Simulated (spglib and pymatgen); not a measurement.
**LiInI4 structure problem**

Data:

```cif
data_I16In4Li4
_chemical_formula_sum 'Li4 In4 I16'
_space_group_name_H-M_alt 'P 1'
_space_group_IT_number 1
_cell_length_a 8.34324
_cell_length_b 7.64360
_cell_length_c 15.22576
_cell_angle_alpha 90.000
_cell_angle_beta 92.817
_cell_angle_gamma 90.000
loop_
_space_group_symop_operation_xyz
  'x, y, z'
loop_
_atom_site_label
_atom_site_type_symbol
_atom_site_fract_x
_atom_site_fract_y
_atom_site_fract_z
_atom_site_occupancy
Li1 Li 0.14315 0.51136 0.87696 1
Li2 Li 0.85685 0.48864 0.12304 1
Li3 Li 0.85685 0.01136 0.62304 1
Li4 Li 0.14315 0.98864 0.37696 1
In1 In 0.30313 0.67052 0.10035 1
In2 In 0.69687 0.32948 0.89965 1
In3 In 0.69687 0.17052 0.39965 1
In4 In 0.30313 0.82948 0.60035 1
I1 I 0.31616 0.82076 0.93823 1
I2 I 0.68384 0.17924 0.06177 1
I3 I 0.68384 0.32076 0.56177 1
I4 I 0.31616 0.67924 0.43823 1
I5 I 0.82182 0.65832 0.93732 1
I6 I 0.17818 0.34168 0.06268 1
I7 I 0.17818 0.15832 0.56268 1
I8 I 0.82182 0.84168 0.43732 1
I9 I 0.05881 0.82061 0.19082 1
I10 I 0.94119 0.17939 0.80918 1
I11 I 0.94119 0.32061 0.30918 1
I12 I 0.05881 0.67939 0.69082 1
I13 I 0.58405 0.67881 0.19820 1
I14 I 0.41595 0.32119 0.80180 1
I15 I 0.41595 0.17881 0.30180 1
I16 I 0.58405 0.82119 0.69820 1
```

What is the symmetry of this crystal? Give space group, standard cell and sites.

Monoclinic, point group 2/m, Pearson symbol mP24; the primitive cell holds 24 atoms. Sites, in one of the equivalent choices of origin:

Space group P2₁/c (No. 14); a = 8.343 Å, b = 7.644 Å, c = 15.226 Å, α = 90.00°, β = 92.82°, γ = 90.00°

```tsv
atom	site	symmetry	x	y	z
Li	4e	1	0.8569	0.4886	0.1230
In	4e	1	0.3031	0.6705	0.1003
I	4e	1	0.6838	0.1792	0.0618
I	4e	1	0.1782	0.3417	0.0627
I	4e	1	0.0588	0.8206	0.1908
I	4e	1	0.4160	0.1788	0.3018
```

Coordinates from mp-541001 of the Materials Project (computed, not measured). By spglib and pymatgen, symprec 0.01 Å.
